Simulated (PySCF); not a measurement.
Gas-phase reaction: InF3 + 2 O = InF + 2 FO

Computed with PySCF and rigid-rotor harmonic-oscillator thermochemistry at 1 bar. † marks an energy on the PBE0/def2-TZVP geometry and frequencies; other levels use their own. Open shells (unrestricted): O (multiplicity 3, electronic degeneracy 9), FO (multiplicity 2, electronic degeneracy 4); the rest are closed-shell singlets. Spin-orbit splitting is ignored; it lowers the true energy and changes the entropy of O, FO. B3LYP is the form with VWN-RPA correlation. In: scalar-relativistic def2 core potential, no spin-orbit coupling. The harmonic model lacks anharmonicity and excited electronic states, which grow with temperature; levels with a mode under 35 cm⁻¹ are left out.

```csv
level,"ΔE electronic, kJ","ΔH°(298 K), kJ","ΔS°(298 K), J/K","ΔG°(2500 K), kJ"
B3LYP/def2-TZVP†,177,179,37,137
PBE/def2-SVP,66,67,34,31
PBE0/def2-SVP†,174,176,37,134
r2SCAN/def2-TZVP†,195,197,37,155
LDA/def2-TZVP†,20,21,37,-20
ωB97X-V/def2-TZVP†,214,216,37,174
```
ΔH° is lowest at LDA/def2-TZVP† and highest at ωB97X-V/def2-TZVP†. No reference value is set beside these.
